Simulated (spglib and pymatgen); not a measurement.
```cif
data_Co3Ga16Tb4
_chemical_formula_sum 'Tb4 Ga16 Co3'
_space_group_name_H-M_alt 'P4/mmm'
_space_group_IT_number 123
_space_group_name_Hall '-P 4 2'
_cell_length_a 5.97483
_cell_length_b 5.97483
_cell_length_c 11.00789
_cell_angle_alpha 90.000
_cell_angle_beta 90.000
_cell_angle_gamma 90.000
loop_
_atom_site_label
_atom_site_type_symbol
_atom_site_symmetry_multiplicity
_atom_site_Wyckoff_symbol
_atom_site_fract_x
_atom_site_fract_y
_atom_site_fract_z
_atom_site_occupancy
Tb1 Tb 4 i 0.00000 0.50000 0.19536 1
Ga1 Ga 8 r 0.24945 0.24945 0.38540 1
Ga2 Ga 4 j 0.28126 0.28126 0.00000 1
Ga3 Ga 2 h 0.50000 0.50000 0.19434 1
Ga4 Ga 2 g 0.00000 0.00000 0.21897 1
Co1 Co 2 e 0.00000 0.50000 0.50000 1
Co2 Co 1 a 0.00000 0.00000 0.00000 1
```

### Question
How many optical modes are there at Γ, of which symmetry, and which show in IR and Raman spectra?

### Answer
Point group 4/mmm, 23 atoms in the primitive cell, 69 modes. Γ = 6A1g + 2A2g + 3B1g + 3B2g + 8Eg + A1u + 8A2u + 3B1u + 3B2u + 12Eu. Acoustic: A2u + Eu. IR active: 7A2u + 11Eu. Raman active: 6A1g + 3B1g + 3B2g + 8Eg. Silent: 2A2g + A1u + 3B1u + 3B2u. (Labels as in phonopy's character tables, standard setting.)

Structure: Materials Project mp-1191665, relaxed with DFT. By spglib and pymatgen, symprec 0.01 Å.
